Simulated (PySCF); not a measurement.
Gas-phase reaction: 2 TiCl4 + 4 H + O2 = 2 TiCl4.H2O

Method: PySCF energies plus ideal-gas RRHO corrections (1 bar). † marks an energy on the PBE0/def2-TZVP geometry and frequencies; other levels use their own. MP2 freezes the core. Open shells (unrestricted): H (multiplicity 2), O2 (multiplicity 3); the rest are closed-shell singlets. Adducts (TiCl4.H2O) have no counterpoise correction, and HF, PBE, BLYP, B3LYP and PBE0 lack dispersion. TiCl4.H2O: computed as isolated molecules; such fragments, hydroxides, amides, oligomers or adducts are transient or little studied in the gas. MP2 isn't extrapolated to the basis-set limit.

PBE/def2-SVP gives ΔH°(298 K) = -1297 kJ.

What do ωB97X-V/def2-TZVP†, MP2/def2-TZVPP†, PBE0/def2-TZVP give?

ωB97X-V/def2-TZVP†: -1351 kJ; MP2/def2-TZVPP†: -1369 kJ; PBE0/def2-TZVP: -1317 kJ. For scale, ΔH°(298 K) is -1297 kJ at this level, -1385 kJ at ωB97M-V/def2-TZVP†, and runs from -1864 to -1076 kJ over the 19 levels computed († marks an energy on the PBE0/def2-TZVP geometry).
